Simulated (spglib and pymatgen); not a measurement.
```yaml
crystal:
  lattice:
    - [2.00289, -7.54054, 0.00000]
    - [2.00289, 7.54054, 0.00000]
    - [0.00000, 0.00000, 6.56711]
  atoms:
    - { symbol: Lu, position: [0.87923, 0.12077, 0.25000] }
    - { symbol: Lu, position: [0.12077, 0.87923, 0.75000] }
    - { symbol: Al, position: [0.50000, 0.50000, 0.00000] }
    - { symbol: Al, position: [0.50000, 0.50000, 0.50000] }
    - { symbol: Al, position: [0.92531, 0.07469, 0.75000] }
    - { symbol: Al, position: [0.07469, 0.92531, 0.25000] }
    - { symbol: Al, position: [0.31242, 0.68758, 0.94714] }
    - { symbol: Al, position: [0.68758, 0.31242, 0.05286] }
    - { symbol: Al, position: [0.68758, 0.31242, 0.44714] }
    - { symbol: Al, position: [0.31242, 0.68758, 0.55286] }
    - { symbol: Ni, position: [0.22737, 0.77263, 0.25000] }
    - { symbol: Ni, position: [0.77263, 0.22737, 0.75000] }
```

Q: Write the same structure as an XYZ file.

A: 
```xyz
12
Lattice="2.0029 -7.5405 0.0000 2.0029 7.5405 0.0000 0.0000 0.0000 6.5671" Properties=species:S:1:pos:R:3 pbc="T T T"
Lu     2.0029    -5.7192     1.6418
Lu     2.0029     5.7192     4.9253
Al     2.0029     0.0000     0.0000
Al     2.0029     0.0000     3.2836
Al     2.0029    -6.4141     4.9253
Al     2.0029     6.4141     1.6418
Al     2.0029     2.8289     6.2200
Al     2.0029    -2.8289     0.3471
Al     2.0029    -2.8289     2.9364
Al     2.0029     2.8289     3.6307
Ni     2.0029     4.1116     1.6418
Ni     2.0029    -4.1116     4.9253
```

Coordinates from mp-16509 of the Materials Project (computed, not measured). By spglib and pymatgen, symprec 0.01 Å.
